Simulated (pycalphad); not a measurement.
Computed with pycalphad from the COST 507 light-alloy database (1999), at 1 atm. These are 1990s assessments: newer ones move some temperatures and phases. Kinetics are ignored, which matters at the lower temperatures.

Molar enthalpy of Al-4.31Fe (wt.%) in equilibrium (SER reference):

```tsv
T (°C)	H (kJ/mol)	phases
1577	56.26	liquid
1502	53.85	liquid
1427	51.45	liquid
1352	49.06	liquid
1277	46.66	liquid
1202	44.27	liquid
1127	41.87	liquid
1052	39.49	liquid
977	37.10	liquid
902	34.71	liquid
827	32.33	liquid
802	31.53	liquid
777	30.74	liquid
752	29.89	liquid + AL13FE4
677	26.68	liquid + AL13FE4
652	15.29	fcc + AL13FE4
627	14.45	fcc + AL13FE4
602	13.63	fcc + AL13FE4
527	11.25	fcc + AL13FE4
452	8.98	fcc + AL13FE4
377	6.79	fcc + AL13FE4
302	4.67	fcc + AL13FE4
227	2.61	fcc + AL13FE4
```

Cooling from 777 °C to 652 °C, across the freezing range, releases 15.5 kJ/mol, or 560 J/g. The slope is 32 J/(mol K) in the liquid and 34 J/(mol K) just below the solidus, where it includes any heat of precipitation. Liquidus 756 °C, solidus 654 °C. Changes were sought between steps of 25 K, so a narrower field can be missed.

Database names, with the compositions (at.%) that they take in these runs: AL13FE4: Al 76 Fe 24.
